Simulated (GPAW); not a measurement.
```xyz
2
Lattice="0.0000 2.9925 2.9925 2.9925 0.0000 2.9925 2.9925 2.9925 0.0000" Properties=species:S:1:pos:R:3 pbc="T T T"
In     4.4992     4.4884     4.5108
As    -0.0105     0.0004    -0.0221
```

Computed with PBE, GPAW PAW datasets PBE (gpaw-data 1.0.1) (plane waves; GPAW).

The set-up and first iterations of a GPAW log for InAs (P1, 2 atoms in the cell):

```
Input parameters:
  convergence: {density: 1e-05}
  kpts: {gamma: True,
         size: (6, 6, 6)}
  maxiter: 100
  mode: {ecut: 550,
         name: pw}
  nbands: -6
  occupations: {name: methfessel-paxton,
                order: 0,
                width: 0.1}
  symmetry: {symmorphic: False,
             tolerance: 0.0005}
  xc: PBE

species:
  In:
    name: Indium
    Z: 49.0
    valence: 13
    core: 36
    charge: 0.0
    file: In.PBE.gz

    # Using partial waves for In as LCAO basis

  As:
    name: Arsenic
    Z: 33.0
    valence: 5
    core: 28
    charge: 0.0
    file: As.PBE.gz

    # Using partial waves for As as LCAO basis

Reference energy: -221478.393260  # eV

Spin-paired calculation

Convergence criteria:
 Maximum [total energy] change in last 3 cyles: 0.0005 eV / valence electron
 Maximum integral of absolute [dens]ity change: 1e-05 electrons / valence electron
   [... lines left out ...]

Occupation numbers: Methfessel-Paxton:
  width: 0.1000  # eV
  order: 0

Eigensolver

Densities:
  Coarse grid: 24*24*24 grid
  Fine grid: 48*48*48 grid
  Total Charge: 0.000000

Density mixing:
  Method: separate
  Backend: pulay
  Linear mixing parameter: 0.05
  old densities: 5
  Damping of long wavelength oscillations: 50

Hamiltonian:
  XC and Coulomb potentials evaluated on a 48*48*48 grid
  External potential:
    NoExternalPotential

XC parameters: PBE with 2 nearest neighbor stencil

Number of atoms: 2
Number of atomic orbitals: 13
Number of bands in calculation: 15
Number of valence electrons: 18
Bands to converge: occupied

Density initialized from atomic densities
  13 bands from LCAO basis set
  2 bands from random numbers

Atomic positions and initial magnetic moments

Positions:
   0 In     4.499213    4.488368    4.510824    ( 0.0000,  0.0000,  0.0000)
   1 As    -0.010480    0.000365   -0.022091    ( 0.0000,  0.0000,  0.0000)

Unit cell:
           periodic     x           y           z      points  spacing
  1. axis:    yes    0.000000    2.992489    2.992489    24     0.1440
  2. axis:    yes    2.992489    0.000000    2.992489    24     0.1440
  3. axis:    yes    2.992489    2.992489    0.000000    24     0.1440

  Lengths:   4.232019   4.232019   4.232019
  Angles:   60.000000  60.000000  60.000000

Effective grid spacing dv^(1/3) = 0.1571
     iter     time        total  log10-change:
                         energy   eigst   dens
iter:   1 --:--:--    -8.054977
iter:   2 --:--:--    -8.010844   -2.01  -1.16
iter:   3 --:--:--    -7.836672   -1.73  -1.19
iter:   4 --:--:--    -7.838917   -3.20  -1.59
iter:   5 --:--:--    -7.837713c  -2.66  -1.67
iter:   6 --:--:--    -7.833484c  -3.93  -2.33
iter:   7 --:--:--    -7.833930c  -5.04  -2.68
iter:   8 --:--:--    -7.832797c  -3.77  -2.54
iter:   9 --:--:--    -7.832809c  -5.56  -3.33
iter:  10 --:--:--    -7.832693c  -5.59  -3.38
iter:  11 --:--:--    -7.832680c  -5.92  -3.57
iter:  12 --:--:--    -7.832680c  -7.11  -4.28
iter:  13 --:--:--    -7.832680c  -8.09c -4.32
iter:  14 --:--:--    -7.832680c  -7.48c -4.29
iter:  15 --:--:--    -7.832680c  -7.81c -4.33
```

Task: How does the run end?

Result: The run converged in 27 iterations. Its thresholds were met; that alone does not show that basis and mesh suffice. It ends on: free energy E − TS (from the program's reference atoms) -7.8330 eV; Fermi level (on the code's own zero) 5.24 eV; pressure 5.89 GPa; largest force (vector length) 0.414 eV/Å. The log goes on:

```
iter:  16 --:--:--    -7.832680c  -7.83c -4.32
iter:  17 --:--:--    -7.832680c  -9.01c -4.35
   [... 5 lines left out ...]
iter:  23 --:--:--    -7.832680c  -8.59c -4.76
iter:  24 --:--:--    -7.832680c  -8.92c -4.75
iter:  25 --:--:--    -7.832680c  -9.22c -4.85
iter:  26 --:--:--    -7.832680c  -8.90c -4.87
iter:  27 --:--:--    -7.832680c  -9.84c -5.18c
Converged after 27 iterations.

Dipole moment: (4.353620, 4.026294, 4.702438) |e|*Ang

Energy contributions relative to reference atoms: (reference = -221478.393260)

Kinetic:        +29.655936
Potential:      -26.866829
External:        +0.000000
XC:             -10.765716
Entropy (-ST):   -0.000558
Local:           +0.144208
SIC:             +0.000000
--------------------------
Free energy:     -7.832959
Extrapolated:    -7.832680

Showing only first 2 kpts
 Kpt  Band  Eigenvalues  Occupancy
  0     7      5.14916    1.81012
  0     8      5.18642    1.56695
  0     9      5.27424    0.64693
  0    10      9.01448    0.00000

  1     7      4.77901    2.00000
  1     8      4.93647    1.99998
  1     9      6.53463    0.00000
  1    10      9.45141    0.00000

Fermi level: 5.24186

Gap: 0.088 eV
Transition (v -> c):
  (s=0, k=0, n=8, [0.00, 0.00, 0.00]) -> (s=0, k=0, n=9, [0.00, 0.00, 0.00])
No difference between direct/indirect transitions
Energy (eV): -7.83268

Forces in eV/Ang:
  0 In   -0.17719   -0.01962   -0.37349
  1 As    0.17719    0.01961    0.37350

Stress tensor:
    -0.036841    -0.008471    -0.000242
    -0.008471    -0.036931    -0.004016
    -0.000242    -0.004016    -0.036534
Stress (GPa, Voigt): [-5.9027 -5.9171 -5.8534 -0.6435 -0.0387 -1.3573]
```

For comparison: a first run was changed to give this one (lattice scaled by 0.98), and from it to this one the free energy rises by 40.7 meV/atom, the pressure goes from 1.85 to 5.89 GPa and the largest force goes from 0.359 to 0.414 eV/Å.

The starting cell comes from a database of computed structures (which also holds hypothetical and non-ambient phases and stackings), without a prior relaxation at this level. Its atoms were displaced at random from the sites of space group no. 216. For this run, on top of that: lattice scaled by 0.98. With a pressure of about 6 GPa the cell is away from its equilibrium volume at this level. The run gives no clean gap (levels at the Fermi energy touch, overlap or are partly filled at this smearing), which alone does not show that the compound is a metal. The log's line on a gap gives a spacing of levels on this mesh, which the program prints for metals too.

The run was DFT PBE, plane waves, GPAW PAW datasets PBE (gpaw-data 1.0.1). Main settings of its input:

- mode = pw
- ecut = 550 eV
- xc = PBE
- kpts = 6 6 6
- mesh shift (steps) = 0 0 0
- occupations.name = methfessel-paxton
- occupations.width = 0.1 eV
- occupations.order = 0
- nbands = -6
- convergence.density = 1e-05 e/electron
- symmetry.symmorphic = false
- symmetry.tolerance = 0.0005
